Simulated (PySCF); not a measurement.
Gas-phase reaction: 4 SnH₃F ⇌ 3 SnH₄ + SnF₃ + F

Energies from PySCF, thermal terms from the rigid-rotor harmonic-oscillator model, ideal gas at 1 bar. † marks an energy on the PBE0/def2-TZVP geometry and frequencies; other levels use their own. MP2 and CCSD(T) freeze the core. Open shells (unrestricted): SnF₃ (multiplicity 2), F (multiplicity 2, electronic degeneracy 6); the rest are closed-shell singlets. Spin-orbit splitting is ignored; it lowers the true energy and changes the entropy of F. B3LYP is the form with VWN-RPA correlation. Sn: scalar-relativistic def2 core potential, no spin-orbit coupling. SnH₃F, SnF₃: computed as isolated molecules; such fragments, hydroxides, amides, oligomers or adducts are transient or little studied in the gas. MP2 isn't extrapolated to the basis-set limit; its ΔH°(298 K) is 459.8 kJ in def2-SVP and 491.5 kJ in def2-TZVPP. CCSD(T) isn't extrapolated to the basis-set limit; its ΔH°(298 K) is 432.4 kJ in def2-SVP and 461.4 kJ in def2-TZVPP. The harmonic model lacks anharmonicity and excited electronic states, which grow with temperature; levels with a mode under 35 cm⁻¹ are left out.

```tsv
level	ΔE electronic, kJ	ΔH°(298 K), kJ	ΔS°(298 K), J/K	ΔG°(2500 K), kJ
B3LYP/def2-TZVP†	462	457	104	199
CCSD(T)/def2-TZVPP†	467	461	104	203
HF/def2-TZVP†	340	335	104	76
MP2/def2-TZVPP†	497	492	104	233
PBE/def2-SVP	451	447	107	181
PBE/def2-TZVP†	471	465	104	207
PBE0/def2-QZVP†	464	459	104	201
PBE0/def2-SVP†	441	435	104	177
PBE0/def2-TZVP	459	453	104	195
r2SCAN/def2-TZVP†	463	458	104	200
ωB97X-V/def2-TZVP†	484	479	104	220
```
ΔH° is lowest at HF/def2-TZVP† and highest at MP2/def2-TZVPP†. No reference value is set beside these.
